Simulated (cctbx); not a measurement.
# MgNb4S8 across an absorption edge

Space group P6_3/mmc (no. 194), a = 6.6790 Å, b = 6.6790 Å, c = 12.1730 Å, α = 90.00°, β = 90.00°, γ = 120.00°.

| atom | mult. | x | y | z | Ueq (Å²) |
| --- | --- | --- | --- | --- | --- |
| Nb1 | 6 | 0.4971 | 0.9943 | 3/4 | 0.0095 |
| Nb2 | 2 | 0 | 0 | 1/4 | 0.0149 |
| S1 | 12 | 0.1714 | 0.3428 | 0.1219 | 0.0196 |
| S2 | 4 | 2/3 | 1/3 | 0.1205 | 0.0195 |
| Mg1 | 2 | 0 | 0 | 1/2 | 0.0167 |

This is a model crystal, built by substitution and not relaxed, with assumed displacement parameters.

Calculated with cctbx: free-atom f′ and f″ from the Sasaki tables, no fine structure; amplitudes in electrons.

| E (eV) | F 2 0 2 | F 1 0 1 | F 1 0 0 | F 2 0 0 |
| --- | --- | --- | --- | --- |
| 18386 | 216.7 | 2.4 | 15.1 | 165.3 |
| 18736 | 210.7 | 2.3 | 15.1 | 159.3 |
| 18866 | 205.3 | 2.2 | 15.1 | 153.8 |
| 18926 | 200.1 | 2.1 | 15.1 | 148.6 |
| 18956 | 194.8 | 2.0 | 15.1 | 143.3 |
| 18971 | 189.6 | 1.9 | 15.2 | 138.1 |
| 18978 | 185.1 | 1.8 | 15.2 | 133.5 |
| 18982 | 180.0 | 1.7 | 15.2 | 128.4 |
| 18990 | 179.3 | 1.7 | 15.2 | 128.5 |
| 18994 | 185.6 | 1.8 | 15.2 | 134.8 |
| 19001 | 191.0 | 1.9 | 15.2 | 140.2 |
| 19016 | 196.7 | 2.0 | 15.1 | 145.8 |
| 19046 | 202.2 | 2.1 | 15.1 | 151.3 |
| 19136 | 209.6 | 2.3 | 15.1 | 158.7 |
| 19386 | 217.6 | 2.4 | 15.1 | 166.7 |

**Question.** Which edge is crossed, and why do the reflections move as they do?

The K edge of Nb. The edge is at 18986 eV. f′ of Nb falls from -4.5 e at 18866 eV to -7.8 e at 4 eV below it, and f″ steps from 0.53 to 3.71 e across it. Over that approach |F| changes by -12 % (2 0 2), -23 % (1 0 1), +1 % (1 0 0) and -17 % (2 0 0): a reflection falls where Nb scatters in phase with the total and rises where it scatters against it; it hardly moves where the Nb term is small or cancels by symmetry. Above the edge the larger f″ enters the imaginary part, where it can add to or cancel the other atoms' f″. The structure is centrosymmetric, so Friedel mates stay equal.

Measured cost: 0.52 s on 1 thread of Arm Neoverse N1, shared host (cctbx, resonant scattering, MgNb4S8).
